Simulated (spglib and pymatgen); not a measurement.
Space group Pnma (No. 62); a = 7.5540 Å, b = 6.3679 Å, c = 7.2944 Å, α = β = γ = 90.00°

| atom | site | symmetry | x | y | z |
|---|---|---|---|---|---|
| Li | 4a | -1 | 0.0000 | 0.0000 | 0.0000 |
| V | 4c | .m. | 0.1711 | 0.2500 | 0.2806 |
| P | 4c | .m. | 0.1255 | 0.7500 | 0.3762 |
| O | 4c | .m. | 0.0442 | 0.2500 | 0.5098 |
| O | 8d | 1 | 0.1288 | 0.5564 | 0.2469 |
| O | 4c | .m. | 0.2071 | 0.2500 | 0.0010 |
| O | 4c | .m. | 0.3867 | 0.2500 | 0.3461 |

Question: Which reflections appear in the electron diffraction pattern down [112]?

Answer: one of each Friedel pair, out to 0.80 1/Å (kinematic intensities, thin crystal, no double diffraction; above 0.5 % of the strongest):

| hkl | g (1/Å) | d (Å) | I (%) |
|---|---|---|---|
| 1 1 -1 | 0.247 | 4.050 | 4.2 |
| 2 0 -1 | 0.298 | 3.354 | 100 |
| 2 -2 0 | 0.411 | 2.434 | 8.3 |
| 3 -1 -1 | 0.449 | 2.230 | 2.3 |
| 2 2 -2 | 0.494 | 2.025 | 0.9 |
| 3 1 -2 | 0.508 | 1.970 | 1.3 |
| 1 -3 1 | 0.508 | 1.968 | 1.5 |
| 1 3 -2 | 0.561 | 1.783 | 5.0 |
| 4 0 -2 | 0.596 | 1.677 | 32 |
| 4 -2 -1 | 0.631 | 1.585 | 7.2 |
| 2 -4 1 | 0.695 | 1.438 | 6.9 |
| 5 -1 -2 | 0.733 | 1.363 | 5.9 |
| 4 2 -3 | 0.740 | 1.351 | 1.8 |
| 3 3 -3 | 0.741 | 1.350 | 2.3 |
| 5 1 -3 | 0.795 | 1.258 | 1.7 |
| 2 4 -3 | 0.796 | 1.256 | 1.1 |

Coordinates from mp-26963 of the Materials Project (computed, not measured). (spglib and pymatgen; tolerance 0.01 Å.)
